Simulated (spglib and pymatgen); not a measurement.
# Cd(BH$_{4}$)$_{2}$ in P4₂nm

Space group P4₂nm (No. 102); a = 5.865 Å, b = 5.865 Å, c = 6.172 Å, α = 90.00°, β = 90.00°, γ = 90.00°

```csv
atom,site,symmetry,x,y,z
Cd,2a,2.mm,0.0000,0.0000,0.9910
B,4c,..m,0.2641,0.2641,0.2295
H,8d,1,0.1978,0.4544,0.2863
H,4c,..m,0.1279,0.1279,0.3088
H,4c,..m,0.2778,0.2778,0.0336
```

Question: Expand the sites to the full conventional cell.

Answer: 22 atoms, in fractional coordinates:

```tsv
atom	x	y	z
Cd	0.0000	0.0000	0.9910
Cd	0.5000	0.5000	0.4910
B	0.2359	0.7641	0.7295
B	0.2641	0.2641	0.2295
B	0.7359	0.7359	0.2295
B	0.7641	0.2359	0.7295
H	0.0456	0.6978	0.7863
H	0.1978	0.4544	0.2863
H	0.3022	0.9544	0.7863
H	0.4544	0.1978	0.2863
H	0.5456	0.8022	0.2863
H	0.6978	0.0456	0.7863
H	0.8022	0.5456	0.2863
H	0.9544	0.3022	0.7863
H	0.1279	0.1279	0.3088
H	0.3721	0.6279	0.8088
H	0.6279	0.3721	0.8088
H	0.8721	0.8721	0.3088
H	0.2222	0.7778	0.5336
H	0.2778	0.2778	0.0336
H	0.7222	0.7222	0.0336
H	0.7778	0.2222	0.5336
```

Coordinates from mp-1190754 of the Materials Project (computed, not measured). (spglib and pymatgen; tolerance 0.01 Å.)
